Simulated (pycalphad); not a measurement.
Computed with pycalphad from the COST 507 light-alloy database (1999), at 1 atm. The data set is of 1999 and partly superseded. Phase fractions are per mole of atoms. Kinetics are ignored, which matters at the lower temperatures.

Give the equilibrium state of Al-23.7Zn (at.%) at 77 °C.

FCC_A1, fraction 0.773, with 1.3 Zn at.%; HCP_ZN, fraction 0.227, with 99.93 Zn at.%.

Give the equilibrium state of Al-23.7Zn (at.%) at 577 °C.

LIQUID, fraction 0.903, with 25.2 Zn at.%; FCC_A1, fraction 0.097, with 9.9 Zn at.%.

FCC_A1 is fcc; HCP_ZN is hcp (Zn).
